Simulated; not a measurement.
Potential energy curve for GaH, singlet.

- CASSCF(4,5)/aug-cc-pVTZ
- RCCSD = CCSD on RHF/aug-cc-pVTZ, cores with 3d frozen

The active space was taken from AVAS on the full valence shells. The lowest solution found at each distance is kept, so the active orbitals can change their character along the curve. Natural occupation numbers of the active orbitals and the T1 diagnostic of RCCSD:

```csv
R / Å,occupations,T1
1.27,1.99 1.88 0.06 0.06 0.01,0.012
1.35,1.99 1.88 0.06 0.06 0.01,0.012
1.42,1.99 1.88 0.06 0.06 0.02,0.012
1.51,1.98 1.89 0.06 0.06 0.02,0.012
1.58,1.98 1.89 0.05 0.05 0.02,0.012
1.62,1.98 1.89 0.05 0.05 0.02,0.012
1.68,1.98 1.89 0.05 0.05 0.03,0.012
1.73,1.97 1.89 0.05 0.05 0.03,0.012
1.79,1.97 1.89 0.05 0.05 0.03,0.013
1.85,1.97 1.89 0.05 0.05 0.04,0.013
1.95,1.96 1.90 0.05 0.05 0.04,0.014
2.07,1.96 1.90 0.05 0.05 0.05,0.016
2.28,1.94 1.89 0.08 0.05 0.05,0.021
2.53,1.93 1.87 0.11 0.04 0.04,0.031
2.77,1.92 1.84 0.15 0.04 0.04,0.044
2.98,1.92 1.80 0.20 0.04 0.04,0.059
3.34,1.92 1.70 0.30 0.04 0.04,0.093
3.66,1.92 1.58 0.42 0.04 0.04,0.133
4.14,1.93 1.39 0.61 0.04 0.04,—
```

Dashes: no converged value, or the column stops at the first point that the program doubted or that broke a chosen test of continuity, which isn't proof of a fault.

The T1 diagnostic of CCSD on the restricted reference of RCCSD exceeds 0.045 at 2.98 to 6.68 Å.
